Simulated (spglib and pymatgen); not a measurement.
## Cr$_{3}$C$_{2}$ in Cmcm

Space group Cmcm (No. 63); a = 2.811 Å, b = 9.183 Å, c = 6.842 Å, α = 90.00°, β = 90.00°, γ = 90.00°

```
atom  site  symmetry       x       y       z
----  ----  --------  ------  ------  ------
Cr      4c       m2m  0.0000  0.5992  0.2500
Cr      8f       m..  0.0000  0.1431  0.5705
C       4c       m2m  0.0000  0.2442  0.2500
C       4b     2/m..  0.0000  0.5000  0.0000
```

In the conventional cell, repeated periodically, the C atom at (0.0000, 0.5000, 0.0000) of the first cell is replaced by Sc; no atom relaxes.

### Question
What space group results, and how do the sites split?

### Answer
Monoclinic, point group 2/m (order 4, from 8), Pearson symbol mP20. Sites in one of the equivalent settings:

Space group P2/m (No. 10); a = 6.842 Å, b = 2.811 Å, c = 9.183 Å, α = β = γ = 90.00°

| atom | site | symmetry | x | y | z |
|---|---|---|---|---|---|
| Cr | 2m | m | 0.2500 | 0.0000 | 0.5992 |
| Cr | 2n | m | 0.2500 | 0.5000 | 0.0992 |
| Cr | 2m | m | 0.0705 | 0.0000 | 0.8569 |
| Cr | 2n | m | 0.0705 | 0.5000 | 0.3569 |
| Cr | 2n | m | 0.4295 | 0.5000 | 0.3569 |
| Cr | 2m | m | 0.5705 | 0.0000 | 0.1431 |
| C | 2n | m | 0.2500 | 0.5000 | 0.7442 |
| C | 2m | m | 0.2500 | 0.0000 | 0.2442 |
| C | 1b | 2/m | 0.0000 | 0.5000 | 0.0000 |
| C | 1e | 2/m | 0.5000 | 0.5000 | 0.0000 |
| Sc | 1c | 2/m | 0.0000 | 0.0000 | 0.5000 |
| C | 1g | 2/m | 0.5000 | 0.0000 | 0.5000 |

The structure is the DFT-relaxed one (GGA, GGA+U or r2SCAN) of Materials Project entry mp-570112. Analysis: spglib and pymatgen, 0.01 Å.
